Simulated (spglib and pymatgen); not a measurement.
```
Nd3CuSnS7
1.0
   10.16437     0.00000     0.00000
   -5.08219     8.80260     0.00000
    0.00000     0.00000     6.12938
Nd Cu Sn S
6 2 2 14
Cartesian
  0.41359   3.14394   4.66366
  7.64843   1.93015   1.59897
  2.15266   7.58881   4.66366
  4.66860   5.65867   1.59897
 -2.56625   6.87246   4.66366
  2.92952   1.21379   1.59897
  0.00000   0.00000   1.23630
  0.00000   0.00000   4.30099
  0.00000   5.86840   2.04090
  5.08219   2.93420   5.10559
 -1.73089   4.54232   3.09779
  5.36516   0.77216   0.03310
  2.01387   5.03245   3.09779
  6.81308   4.26028   0.03310
 -0.28298   8.03044   3.09779
  3.06832   3.77015   0.03310
 -3.27496   7.45070   1.33639
  2.07440   0.88915   4.40108
  0.26717   2.24105   1.33639
  8.35715   1.35190   4.40108
  3.00779   7.91345   1.33639
  4.81501   6.56155   4.40108
  5.08219   2.93420   2.72414
  0.00000   5.86840   5.78883
```

Give the reciprocal lattice vectors (with 2π) and the volume of the Brillouin zone.

rows in 1/Å:
```
0.6182  0.3569  0.0000
0.0000  0.7138  0.0000
0.0000  0.0000  1.0251
```

Zone volume 0.4523 Å⁻³.

Reduce the Γ-centred 4×4×6 Monkhorst–Pack mesh by symmetry and time reversal: how many points are left?

16 of 96.

Coordinates from mp-560300 of the Materials Project (computed, not measured). Analysis: spglib and pymatgen, 0.01 Å.
